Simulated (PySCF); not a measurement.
Gas-phase reaction: 3 SiF2 ⇌ 2 SiF3 + Si

Computed with PySCF and rigid-rotor harmonic-oscillator thermochemistry at 1 bar. The comparison is the NASA 1993 polynomial table, which mixes measured and estimated data. After a fit of one offset per element over all species, the range-separated, M06-2X, PBE0/def2-QZVP and CCSD(T)/def2-TZVPP enthalpies, where run, lie to one side of the table for SiF2 (-43 kJ/mol), SiF3 (+99 kJ/mol): a fault of the table's entry, another state or a shared error of the levels is possible; this was not checked at source. † marks an energy on the PBE0/def2-TZVP geometry and frequencies; other levels use their own. CCSD(T) freezes the core. 6-31G* has spherical d functions here. Open shells (unrestricted): SiF3 (multiplicity 2), Si (multiplicity 3, electronic degeneracy 9); the rest are closed-shell singlets. Spin-orbit splitting is ignored; it lowers the true energy and changes the entropy of Si. B3LYP is the form with VWN-RPA correlation. For this reaction the table lies outside the span of B3LYP, CCSD(T), M06-2X, MP2, PBE0, r2SCAN, ωB97M-V, ωB97X-V in their largest bases here; which side is off was not settled. CCSD(T) isn't extrapolated to the basis-set limit; its ΔH°(298 K) is 337.4 kJ in def2-SVP and 334.4 kJ in def2-TZVPP. The harmonic model lacks anharmonicity and excited electronic states, which grow with temperature; levels with a mode under 35 cm⁻¹ are left out. The table's entry may be an old estimate for SiF2, SiF3 (not checked at source).

log10 K (1 bar standard state):

| T (K) | table | B3LYP/6-31G* | BLYP/def2-TZVP† | CCSD(T)/def2-SVP† |
|---|---|---|---|---|
| 600 | -5.6 | -32.5 | -35.2 | -31.2 |
| 1200 | -3.5 | -16.9 | -18.3 | -16.3 |
| 1800 | -2.7 | -11.6 | -12.5 | -11.2 |
| 2000 | -2.5 | -10.5 | -11.4 | -10.2 |
| 2500 | -2.2 | -8.6 | -9.3 | -8.3 |
Ten kJ in ΔG° is worth 0.87 decades in K at 600 K and 0.21 at 2500 K.
